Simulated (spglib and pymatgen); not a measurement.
Space group P2₁/c (No. 14); a = 5.462 Å, b = 5.822 Å, c = 9.415 Å, α = γ = 90.00°, β = 124.88°

| atom | site | symmetry | x | y | z |
|---|---|---|---|---|---|
| Li | 2a | -1 | 0.0000 | 0.0000 | 0.0000 |
| Eu | 4e | 1 | 0.2331 | 0.5709 | 0.2487 |
| Ir | 2d | -1 | 0.5000 | 0.0000 | 0.5000 |
| O | 4e | 1 | 0.2699 | 0.2866 | 0.4470 |
| O | 4e | 1 | 0.6478 | 0.4682 | 0.2445 |
| O | 4e | 1 | 0.8431 | 0.3171 | 0.0463 |

Q: List all atoms of the conventional cell.

A: 20 atoms, in fractional coordinates:

```
atom       x       y       z
----  ------  ------  ------
Li    0.0000  0.0000  0.0000
Li    0.0000  0.5000  0.5000
Eu    0.2331  0.5709  0.2487
Eu    0.2331  0.9291  0.7487
Eu    0.7669  0.0709  0.2513
Eu    0.7669  0.4291  0.7513
Ir    0.5000  0.0000  0.5000
Ir    0.5000  0.5000  0.0000
O     0.2699  0.2134  0.9470
O     0.2699  0.2866  0.4470
O     0.7301  0.7134  0.5530
O     0.7301  0.7866  0.0530
O     0.3522  0.5318  0.7555
O     0.3522  0.9682  0.2555
O     0.6478  0.0318  0.7445
O     0.6478  0.4682  0.2445
O     0.1569  0.6829  0.9537
O     0.1569  0.8171  0.4537
O     0.8431  0.1829  0.5463
O     0.8431  0.3171  0.0463
```

Coordinates from mp-11903 of the Materials Project (computed, not measured). Worked out with spglib and pymatgen to 0.01 Å.
